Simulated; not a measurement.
We look at the energy of the reaction as written. Reaction: C (graphite) + 2 Be (hcp) → cell A. The sign is products less reactants.

Cell A: a sheet of composition Be2C, 3 atoms, hexagonal cell of 2.97 Å (7.7 Å²), symmetry P-3m1, 0.9 Å thick under 16 Å of vacuum, in-plane vectors relaxed; planes from bottom to top: Be | C | Be; a model cell; spin state with PBE: run without spin, k-point mesh 18×18×1.
```
Be2C
1.0
    2.97361     0.00000     0.00000
   -1.48680     2.57522     0.00000
    0.00000     0.00000    16.86000
C Be
1 2
Cartesian
  0.00000   0.00000   8.43000
  0.00000   1.71681   8.89657
  1.48680   0.85841   7.96343
```

Reference: C (graphite, P6₃/mmc), 4 atoms in the cell, k-point mesh 18×18×6 on the run's own vectors. Conventional cell: a = 2.465 Å, b = 2.465 Å, c = 6.742 Å, α = 90.00°, β = 90.00°, γ = 120.00°.

Reference: Be (hcp, P6₃/mmc), 2 atoms in the cell, k-point mesh 30×30×16 on the run's own vectors. Conventional cell: a = b = 2.216 Å, c = 3.496 Å, α = β = 90.00°, γ = 120.00°.

Plane-wave PAW calculations with the program, its default PAW set, cutoff 420 eV, 500 eV for r2SCAN. The structures are at rest with PBE+D3(BJ); other levels are single points on them. HSE06 runs on coarser k-point meshes, mended by the PBE difference between the two meshes. Some cells are metallic or hold partly filled levels, where a hybrid on a coarse mesh is less sure. Neutral cells; Fermi-Dirac smearing of at most 0.10 eV in the solids, energies taken to zero width. The lattices are those relaxed with PBE+D3(BJ), so at other levels the solids can be strained, which adds to the spread. A dispersion term (D3(BJ), or D4 for r2SCAN) was computed beside these levels and is taken off wherever the name lacks it. Static lattices, no vibrational contributions. Cell A has symmetry P-3m1 and got no random move, so less symmetric positions, which may lie lower, weren't tried.

**Question.** What is the computed value (r2SCAN+D4)?

**Answer.** 0.61 eV, for C (graphite) + 2 Be (hcp) → cell A.

**Question.** How does the value move with the functional?

**Answer.** 
```tsv
Level	value (eV)	less r2SCAN+D4
PBE	0.61	0.00
PBE+D3(BJ)	1.15	0.54
r2SCAN	0.51	-0.10
HSE06	0.51	-0.10
```

The levels span 0.64 eV, from r2SCAN (0.51) to PBE+D3(BJ) (1.15).
